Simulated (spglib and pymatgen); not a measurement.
## BaSm2NiO5: one structure

Data:

```
BaSm2NiO5
1.0
   -1.91973     2.96071     5.84187
    1.91973    -2.96071     5.84187
    1.91973     2.96071    -5.84187
Ba Sm Ni O
1 2 1 5
Direct
  0.50000   0.00000   0.50000
  0.79727   0.79727   0.00000
  0.20273   0.20273   0.00000
  0.00000   0.50000   0.50000
  0.00000   0.00000   0.00000
  0.09432   0.35321   0.74111
  0.90568   0.64679   0.25889
  0.61210   0.35321   0.25889
  0.38790   0.64679   0.74111
```

Question: Find the space group, the conventional cell and the occupied Wyckoff positions.

Answer: Orthorhombic, point group mmm, Pearson symbol oI18; the primitive cell holds 9 atoms. Sites, in one of the equivalent choices of origin:

Space group Immm (No. 71); a = 3.8395 Å, b = 5.9214 Å, c = 11.6837 Å, α = 90.00°, β = 90.00°, γ = 90.00°

```csv
atom,site,symmetry,x,y,z
Ba,2d,mmm,0.0000,0.5000,0.0000
Sm,4i,mm2,0.0000,0.0000,0.2027
Ni,2b,mmm,0.5000,0.0000,0.0000
O,2a,mmm,0.0000,0.0000,0.0000
O,8l,m..,0.0000,0.2589,0.3532
```

The structure is the DFT-relaxed one (GGA, GGA+U or r2SCAN) of Materials Project entry mp-19199. (spglib and pymatgen; tolerance 0.01 Å.)
